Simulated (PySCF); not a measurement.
Method: TPSSh-D3(BJ)/def2-TZVP // PBE-D3(BJ)/def2-SVP in PySCF. All species are isolated molecules in the gas phase. One relaxed conformer stands for a flexible species; it need not be the lowest. 

Reference species: [Sc(N(CH3)2)3] (neutral, multiplicity 1).

* **charge on the central atom (Mulliken)**: 1.08 e
* **HOMO**: -4.95 eV
* **mean distance from the central atom to its bonded neighbours**: 2.712 Å

Changed species: [Sc(N(CH3)2)2(Br)] (1 of 3 N(CH3)2 replaced by Br; the reference has 0 of 3 N(CH3)2 replaced by Br).

Q: What does the change do to the charge on the central atom (Mulliken), HOMO and mean distance from the central atom to its bonded neighbours?

A: the charge on the central atom (Mulliken) drops by 0.03 e, to 1.05 e; the HOMO drops by 0.68 eV, to -5.63 eV; the mean distance from the central atom to its bonded neighbours falls by 0.247 Å, to 2.465 Å.
